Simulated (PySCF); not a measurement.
Gas-phase reaction: C₂Cl₄ + 4 CCl₃F → 4 CCl₄ + 2 CF₂

Computed with PySCF and rigid-rotor harmonic-oscillator thermochemistry at 1 bar. The comparison is the NASA 1993 polynomial table, which mixes measured and estimated data. After a fit of one offset per element over all species, the range-separated, M06-2X, PBE0/def2-QZVP and CCSD(T)/def2-TZVPP enthalpies, where run, lie to one side of the table for CF₂ (-21 kJ/mol): a fault of the table's entry, another state or a shared error of the levels is possible; this was not checked at source. † marks an energy on the PBE0/def2-TZVP geometry and frequencies; other levels use their own. CCSD(T) freezes the core. 6-31G* has spherical d functions here. All species are closed-shell singlets. B3LYP is the form with VWN-RPA correlation. CCSD(T) isn't extrapolated to the basis-set limit. The table's entry may be an old estimate for C₂Cl₄, CCl₃F, CF₂ (not checked at source).

B3LYP/6-31G* gives ΔH°(298 K) = 436.2 kJ.

Problem. What does CCSD(T)/def2-TZVPP† give, and where does the table lie?

Solution. CCSD(T)/def2-TZVPP†: 403.9 kJ. Table: 404.6 kJ.
